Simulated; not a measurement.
# How many bands does the GW gap of HfSeS (1T monolayer) need?

How do accuracy and time trade against each other in G0W0 on HfSeS (1T monolayer)?

Calculated with an electronic-structure code; G0W0 on PBE, plane waves, PAW; PAW set soft_1.

## (1) Starting point

The cell holds 3 atoms: 1 Hf, 1 S and 1 Se. Its edges and angles: a = 3.681 Å, b = 3.681 Å, c = 29.300 Å, α = 90.0°, β = 90.0°, γ = 120.0°. Vacuum lies along c.

The structure was relaxed with PBE-D3(BJ). The runs that relaxed it are not among those shown. Spin-orbit coupling is left out unless a step names it. The Coulomb interaction is cut off across the vacuum.

## (2) 205 empty bands, screening to 41 eV

Now the one-shot GW correction: screening in the RPA, then the self-energy of the levels asked for. This step takes PAW set soft_1 files.

input.yaml reads:

```yaml
crystal:
  lattice:
    - [3.6814480071, 0.0, 0.0]
    - [-1.8407240036, 3.1882274969, 0.0]
    - [0.0, 0.0, 29.3]
  atoms:
    - { symbol: Hf, position: [0.0, 0.0, 0.503956884] }
    - { symbol: S, position: [0.3333333333, 0.6666666667, 0.5516830086] }
    - { symbol: Se, position: [0.6666666667, 0.3333333333, 0.4483169914] }
  periodic: [true, true, false]
kpoints:
  mp_grid: { grid: [6, 6, 1] }
hamiltonian:
  xc: pbe
  pseudopotentials: { kind: paw, paw: { folder: soft_1 } }
scf:
  occupations: { method: fixed }
gw:
  n_empty_bands: 205
  ecut_chi: 41
  qp_bands: [v2, c2]
  qp_kpoints: band_edges
  screening: { model: contour_deformation }
```

Run with:

```console
$ dft run input.yaml --threads 4 --pin off --max-ram 17510MiB --backend cpu --events-out ev --progress --plain --runs-dir out
```

Numbers of over 12 decimals in the logs are rounded to 6 here.

The log of the run:

```text
Engine: dft, aarch64-unknown-linux-gnu
Pseudopotentials: kind: paw
Pseudopotential: Hf, paw, valence charge 26, recommended cutoff 420 eV (normal), soft_1/Hf.paw
Pseudopotential: S, paw, valence charge 6, recommended cutoff 420 eV (normal), soft_1/S.paw
Pseudopotential: Se, paw, valence charge 16, recommended cutoff 420 eV (normal), soft_1/Se.paw
Functional definition: PBE
  parameter kappa = 0.804
  parameter beta = 0.066725
  exchange = pbe_x(kappa = kappa, mu = beta*pi^2/3)
  correlation = pbe_c(beta = beta)
Crystal: 3 atoms, lattice volume = 343.903 Å³
Basis set: ecut = 420 eV, 6733 PW (Γ)
Bands: 29, of which v1, the nominal top of the filled ones, is band 24 counted from 1 (23 counted from 0)
Symmetry: 6 space group operations
Space group: P3m1 (ITA 156), of the structure as read, at distance tolerance 7.0e-5 Å
k-points: 7 of 36 (time reversal used)
Non-local potential: Hf, projectors of the file, l = 0: 3, l = 1: 2, l = 2: 2, l = 3: 3
Non-local potential: S, projectors of the file, l = 0: 2, l = 1: 2, l = 2: 1
Non-local potential: Se, projectors of the file, l = 0: 2, l = 1: 2, l = 2: 3, l = 3: 1
PAW form: soft (Blöchl's): semilocal exchange-correlation on the pseudo side does not see the compensation charge
PAW one-centre angular grid: Hf, 590 points (default); XC on 64 Gauss nodes
PAW one-centre angular grid: S, 110 points (default); XC on 64 Gauss nodes
PAW one-centre angular grid: Se, 590 points (default); XC on 64 Gauss nodes
Initial density: superposition of atomic densities (neutral atoms: chi_scale 0, normalization atom)
Initial wavefunctions: pseudopotential atomic-orbital guess
Functional: x = pbe(κ = 0.804, μ = 0.219515), c = pbe(β = 0.066725)
SCF iter   1: F=—  HF=-22098.432789 eV  |F-HF|=—  |Δ(HF+E_count)|=         —  Δρ=2.15e-2  dr2=2.57e0  ethr=3.10e-3  ⟨swp⟩=6.7  Hψ=928  notcnv=0  defer=19
preconditioner: auto → Resta (q_TF=auto, 1.965 Å⁻¹)  ε∞=1.9  [insulator: Δε(μ)=1.525 eV  Ē_g=11.865 eV  n_scr=18 (ndim 8)  ℏωp=11.0 eV  f_vac=0.770  ε∞_Penn≈1.9  vacuum switching on, ρ_ref=1.0e-2 e/Å³]
SCF iter   2: F=—  HF=-22097.773677 eV  |F-HF|=—  |Δ(HF+E_count)|=   6.59e-1  Δρ=8.94e-3  dr2=4.18e-1  ethr=3.10e-3  ⟨swp⟩=4.9  Hψ=499  notcnv=0  defer=17
SCF iter   3: F=—  HF=-22097.711503 eV  |F-HF|=—  |Δ(HF+E_count)|=   6.22e-2  Δρ=5.00e-3  dr2=1.19e-1  ethr=8.71e-4  ⟨swp⟩=4.1  Hψ=412  notcnv=0  defer=21
SCF iter   4: F=—  HF=-22097.703077 eV  |F-HF|=—  |Δ(HF+E_count)|=   8.43e-3  Δρ=2.23e-3  dr2=4.75e-2  ethr=2.47e-4  ⟨swp⟩=4.0  Hψ=405  notcnv=0  defer=21
SCF iter   5: F=—  HF=-22097.703094 eV  |F-HF|=—  |Δ(HF+E_count)|=   1.70e-5  Δρ=1.36e-3  dr2=2.79e-2  ethr=9.90e-5  ⟨swp⟩=4.0  Hψ=312  notcnv=0  defer=21
SCF iter   6: F=—  HF=-22097.701078 eV  |F-HF|=—  |Δ(HF+E_count)|=   2.02e-3  Δρ=6.54e-4  dr2=5.91e-3  ethr=5.81e-5  ⟨swp⟩=2.6  Hψ=272  notcnv=0  defer=21
SCF iter   7: F=—  HF=-22097.700730 eV  |F-HF|=—  |Δ(HF+E_count)|=   3.47e-4  Δρ=1.67e-4  dr2=3.42e-4  ethr=1.23e-5  ⟨swp⟩=3.3  Hψ=305  notcnv=0  defer=21
SCF iter   8: F=—  HF=-22097.700777 eV  |F-HF|=—  |Δ(HF+E_count)|=   4.70e-5  Δρ=5.80e-5  dr2=8.45e-6  ethr=7.13e-7  ⟨swp⟩=2.6  Hψ=339  notcnv=0  defer=21
SCF iter   9: F=—  HF=-22097.700779 eV  |F-HF|=—  |Δ(HF+E_count)|=   1.78e-6  Δρ=3.72e-5  dr2=7.75e-6  ethr=1.76e-8  ⟨swp⟩=3.7  Hψ=489  notcnv=0  defer=20
SCF iter  10: F=—  HF=-22097.700777 eV  |F-HF|=—  |Δ(HF+E_count)|=   1.49e-6  Δρ=1.44e-5  dr2=1.82e-6  ethr=1.61e-8  ⟨swp⟩=2.3  Hψ=349  notcnv=0  defer=20
SCF iter  11: F=-22097.700777 eV  HF=-22097.700777 eV  |F-HF|=1.05e-7  |Δ(HF+E_count)|=   3.07e-7  Δρ=2.81e-6  dr2=8.20e-8  ethr=2.08e-10  ⟨swp⟩=17.4  Hψ=1349  notcnv=0
SCF 1 converged in 11 iterations: F = -22097.700777 eV  dr2 = 8.20e-8
  greatest PAW one-centre occupation: 1.000 electrons in one spin orbital (limit 2), on the Se atom at site 2 (counted from 0), in its partial waves of l = 2
NSCF: frozen V_eff on 7 k-points
G₀W₀ screening: q 1/7
[... further progress lines ...]
SCF converged after 11 iterations
Free energy (F): -22097.700777 eV
Harris-Foulkes:  -22097.700777 eV  (|F-HF|=1.05e-7)
Internal energy: -22097.700777 eV  (E = F + TS)
E sigma→0 (E₀):  -22097.700777 eV
Fermi energy:    -5.728730 eV
--- Per-component energies (eV) ---
  E_band       = -1306.129229
  E_kinetic    = 621.340152
  E_local      = -117451.946773  (includes V_loc(G=0)·N_el)
  E_nonlocal   = -259.476321
  E_hartree    = 58233.825781
  E_xc         = -440.155654
  E_vxc        = -427.299270  (∫ρ·V_xc dr)
  E_paw        = -10435.827868  (= ΣΔE_a)
  E_vpaw       = -256.372079  (= ΣTr[D̂ρ^β])
  E_aug_tail   = -0.000293  (compensation charges beyond the density's cutoff)
  E_ewald      = 47634.540199
  E_smearing   = -0.000000  (= −TS)
  E_closure    = -0.000000  (closes the sum)
  Σ components = -22097.700777   (vs F -22097.700777, Δ=0.00e0)
--- Band table (eV; the first three rows and the last of 7) ---
  k-point 0: bands = [... 20 lower, -8.6033, -6.9918, -5.7287, -5.7287, -4.1353, -4.1353, -3.5455, -1.1828, ... 1 higher]
  k-point 1: bands = [... 20 lower, -8.4911, -7.4132, -6.5714, -6.3595, -4.2904, -3.3511, -2.9827, -1.4449, ... 1 higher]
  k-point 2: bands = [... 20 lower, -8.5966, -8.4231, -6.9844, -6.8232, -4.8099, -2.5402, -2.3738, -0.6354, ... 1 higher]
  k-point 6: bands = [... 20 lower, -9.3027, -8.0345, -7.9180, -7.8257, -3.3942, -2.8256, -2.5691, -0.5238, ... 1 higher]
--- G₀W₀: contour deformation, 7 samples at zero and on the imaginary axis and 2 off it, 36 q-points, 205 empty bands' worth ---
  eigenvalues of the whole cell's RPA ε∞ on this k-mesh (on a slab, of 1 + 4πα/V) = 1.1625, 4.1055, 4.1055; static W/v taken at q = 0 is 0.461114
  gw.qp_kpoints: band_edges: 6 of 7 stored k-points solved, in 1 pass; an edge of the gap read off the rows below is read off those points alone
    valence top: of the k-points left out ik 5 came nearest to being solved in a further pass, in band 24 (counted from 1, as in the quasiparticle table): it holds the edge there only if its correction is more favourable than any solved in that band by at least 1.583 eV; those differ by 0.148 eV
    conduction bottom: of the k-points left out ik 5 came nearest to being solved in a further pass, in band 25 (counted from 1, as in the quasiparticle table): it holds the edge there only if its correction is more favourable than any solved in that band by at least 0.914 eV; those differ by 0.122 eV
    ik  band        ε_KS         Σx   Σc(E_QP)       V_xc       Z   E_QP_lin       E_QP  E_QP is
     0    23     -5.7287   -18.0829     1.7884   -16.1329  0.7247    -5.8913    -5.8903  root
     0    24     -5.7287   -18.0829     1.7884   -16.1329  0.7247    -5.8913    -5.8903  root
     0    25     -4.1353   -10.8320    -4.2301   -15.8933  0.7164    -3.2648    -3.3041  root
     0    26     -4.1353   -10.8320    -4.2301   -15.8933  0.7164    -3.2648    -3.3041  root
     1    23     -6.5714   -17.4073     2.2411   -14.8577  0.7107    -6.8842    -6.8799  root
     1    24     -6.3595   -17.5077     1.6980   -15.6148  0.7175    -6.5560    -6.5543  root
     1    25     -4.2904   -10.4658    -4.0143   -15.2620  0.7186    -3.4754    -3.5086  root
     1    26     -3.3511   -11.3267    -4.3371   -16.4989  0.7023    -2.4739    -2.5161  root
     2    23     -6.9844   -17.6188     2.3937   -14.9121  0.7014    -7.3021    -7.2973  root
     2    24     -6.8232   -17.7470     2.1001   -15.3753  0.7109    -7.0983    -7.0949  root
     2    25     -4.8099   -10.0736    -3.7066   -14.5025  0.7240    -4.0611    -4.0877  root
     2    26     -2.5402   -11.3571    -5.0089   -17.2572  0.6881    -1.6028    -1.6489  root
     3    23     -7.3728   -17.5645     2.5624   -14.6319  0.6941    -7.7501    -7.7429  root
     3    24     -6.8618   -17.9705     2.2811   -15.3915  0.7107    -7.1639    -7.1596  root
     3    25     -4.9844   -10.2387    -3.5389   -14.4870  0.7242    -4.2492    -4.2749  root
     3    26     -2.1920   -11.7336    -5.3632   -18.0391  0.6826    -1.1967    -1.2496  root
     4    23     -7.3486   -17.2996     2.0940   -14.9491  0.6969    -7.6087    -7.6052  root
     4    24     -6.6649   -17.8008     2.3352   -15.1745  0.7081    -6.9599    -6.9560  root
     4    25     -3.9130   -10.3643    -4.2307   -15.3737  0.7102    -3.0993    -3.1343  root
     4    26     -3.4901   -10.7051    -4.0038   -15.4793  0.7061    -2.6862    -2.7197  root
     6    23     -7.9180   -17.6653     2.8953   -14.3732  0.6842    -8.3233    -8.3148  root
     6    24     -7.8257   -17.8221     2.6268   -14.8859  0.6793    -8.1418    -8.1351  root
     6    25     -3.3942   -10.2343    -4.7079   -15.7594  0.7055    -2.5383    -2.5771  root
     6    26     -2.8256   -11.0292    -4.6100   -16.4793  0.6925    -1.9384    -1.9855  root
```

The job ended after 2.2 min (4 threads of Arm Neoverse N1, shared host; peak memory 2 GiB).

Reading the cycles: dr2 is the Hartree energy of the density residual (eV), the measure of convergence; HF is the Harris–Foulkes estimate of the energy, which meets the free energy F at convergence.

This step gave:

```
bands summed                                 : 229
plane waves in the screening matrix          : 181
q-points in the mesh                         : 36
G0W0 gap on the mesh                         : 1.615 eV
k of the valence top                         : 0, 0, 0
k of the conduction bottom                   : 0, -0.5, 0
starting gap on the mesh                     : 0.7444 eV
Z at the valence top                         : 0.7247
Z at the conduction bottom                   : 0.7242
least direct G0W0 gap on the computed points : 2.586 eV
```

The gap on the mesh goes from 0.74 eV to 1.62 eV, a correction of +0.87 eV. Between the two edge states, bare exchange in place of the xc potential would open the gap by 6.20 eV, and correlation takes back 5.33 eV.

## (3) 507 empty bands, screening to 75 eV

Bands and screening cutoff are moved together, since each hides the error of the other.

Edit input.yaml of step 2 so:

```diff
@@ -17,5 +17,6 @@
   occupations: { method: fixed }
+  convergence: { dr2_threshold: 1.0e-10 }
 gw:
-  n_empty_bands: 205
-  ecut_chi: 41
+  n_empty_bands: 507
+  ecut_chi: 75.0
   qp_bands: [v2, c2]
```

The log of the run:

```text
[...]
Crystal: 3 atoms, lattice volume = 343.903 Å³
Basis set: ecut = 420 eV, 6733 PW (Γ)
Bands: 29, of which v1, the nominal top of the filled ones, is band 24 counted from 1 (23 counted from 0)
[... 1 set-up line left out ...]
[...]
k-points: 7 of 36 (time reversal used)
[...]
SCF iter   1: F=—  HF=-22098.432789 eV  |F-HF|=—  |Δ(HF+E_count)|=         —  Δρ=2.15e-2  dr2=2.57e0  ethr=3.10e-3  ⟨swp⟩=6.7  Hψ=928  notcnv=0  defer=19
[...]
SCF iter  15: F=-22097.700777 eV  HF=-22097.700777 eV  |F-HF|=3.27e-11  |Δ(HF+E_count)|=  7.64e-11  Δρ=4.80e-8  dr2=1.45e-11  ethr=1.00e-12  ⟨swp⟩=18.6  Hψ=1089  notcnv=0
SCF 1 converged in 15 iterations: F = -22097.700777 eV  dr2 = 1.45e-11
[...]
NSCF: frozen V_eff on 7 k-points
G₀W₀ screening: q 1/7
[... further progress lines ...]
SCF converged after 15 iterations
Free energy (F): -22097.700777 eV
[...]
Internal energy: -22097.700777 eV  (E = F + TS)
E sigma→0 (E₀):  -22097.700777 eV
Fermi energy:    -5.728651 eV
[...]
--- Band table (eV; the first three rows and the last of 7) ---
  k-point 0: bands = [... 20 lower, -8.6033, -6.9917, -5.7287, -5.7287, -4.1352, -4.1352, -3.5454, -1.1828, ... 1 higher]
  k-point 1: bands = [... 20 lower, -8.4911, -7.4131, -6.5713, -6.3594, -4.2903, -3.3511, -2.9826, -1.4449, ... 1 higher]
  k-point 2: bands = [... 20 lower, -8.5965, -8.4231, -6.9843, -6.8231, -4.8099, -2.5401, -2.3737, -0.6353, ... 1 higher]
  k-point 6: bands = [... 20 lower, -9.3026, -8.0345, -7.9180, -7.8256, -3.3942, -2.8256, -2.5690, -0.5237, ... 1 higher]
[...]
0    23     -5.7287   -18.0830     1.4944   -16.1329  0.7175    -6.1931    -6.1842  root
     0    24     -5.7287   -18.0830     1.4944   -16.1329  0.7175    -6.1931    -6.1842  root
     0    25     -4.1352   -10.8320    -4.4538   -15.8932  0.7107    -3.5087    -3.5277  root
     0    26     -4.1352   -10.8320    -4.4538   -15.8932  0.7107    -3.5087    -3.5277  root
     1    23     -6.5713   -17.4073     1.9966   -14.8577  0.7037    -7.1400    -7.1244  root
     1    24     -6.3594   -17.5077     1.4306   -15.6148  0.7111    -6.8314    -6.8216  root
     1    25     -4.2903   -10.4658    -4.2301   -15.2619  0.7133    -3.7083    -3.7243  root
     1    26     -3.3511   -11.3267    -4.5800   -16.4989  0.6967    -2.7394    -2.7589  root
[...]
6    23     -7.9180   -17.6653     2.6852   -14.3732  0.6783    -8.5460    -8.5248  root
     6    24     -7.8256   -17.8221     2.4022   -14.8859  0.6724    -8.3807    -8.3596  root
     6    25     -3.3942   -10.2342    -4.9276   -15.7594  0.7011    -2.7773    -2.7966  root
     6    26     -2.8256   -11.0291    -4.8486   -16.4793  0.6862    -2.2016    -2.2240  root
```

Wall time 11 min (4 threads); peak memory 5.5 GiB.

This step gave:

```yaml
bands_summed: 531
plane_waves_in_the_screening_matrix: 539
q_points_in_the_mesh: 36
g0w0_gap_on_the_mesh: 1.707 eV
k_of_the_valence_top: 0, 0, 0
k_of_the_conduction_bottom: 0, -0.5, 0
starting_gap_on_the_mesh: 0.7444 eV
z_at_the_valence_top: 0.7175
z_at_the_conduction_bottom: 0.7191
least_direct_g0w0_gap_on_the_computed_points: 2.656 eV
```

Against the run with 6×6×1 mesh, 205 empty bands, screening to 41 eV, PAW set soft_1 files, the gap moves by +0.09 eV.

## (4) Convergence and cost

Times are wall times on 4 threads of Arm Neoverse N1, shared host, good to a factor of about two.

```csv
mesh,files,frequency,bands summed,cutoff (eV),start (eV),G0W0 (eV),time,host memory (GiB)
6×6×1,PAW set soft_1,contour deformation,229,41,0.744,1.615,2.2 min,2.0
6×6×1,PAW set soft_1,contour deformation,531,75,0.744,1.707,11 min,5.5
```

The parts of the quasiparticle energy at the two band edges (eV; QP = start + Σx + Σc − Vxc):

```csv
run,edge,start,Σx,Σc,Vxc,Z,QP
229 bands,valence top,-5.73,-18.08,1.79,-16.13,0.72,-5.89
229 bands,conduction bottom,-4.98,-10.24,-3.54,-14.49,0.72,-4.27
531 bands,valence top,-5.73,-18.08,1.49,-16.13,0.72,-6.18
531 bands,conduction bottom,-4.98,-10.24,-3.74,-14.49,0.72,-4.48
```

## (5) Results

- 229 bands, 41 eV: 1.615 eV
- 531 bands, 75 eV: 1.707 eV
- estimated limit in bands and cutoff: 1.78 eV
- mesh and start: 6×6×1, PBE

A line in one over the bands through the two rungs gives 1.78 eV, +0.07 eV from the top rung; with two points alone it is an unchecked estimate. The rungs stand 0.16 eV (229 bands) and 0.07 eV (531 bands) from it. From 229 to 531 bands the gap moves by +0.09 eV while the time grows 5.2-fold. Σc changes by −0.29 eV at the valence top and −0.20 eV at the conduction bottom, so the levels themselves move more than the gap between them. The mesh in the plane is coarse for a sheet; gap and any exciton binding can still move on denser ones. The many-body steps are scalar-relativistic: spin-orbit coupling is not in them.

[Paths, hosts, dates, memory and timing lines, banners, echoed tables and standing remarks are left out of the program output.]

[Logs are printed without paths, hosts, clocks, repeated set-up lines and the standing remarks that a program may print on its own settings, such as how far it seeks lower states.]

[Runs of the session that timed out or met a known fault of the program may be left out.]

[Cells called generated may have been cut or substituted from an entry of the Crystallography Open Database or the Materials Project.]

[Hosts, paths, dates, database ids (printed as entryN), source tags and the programs' standing remarks are cut or masked in the printed files.]
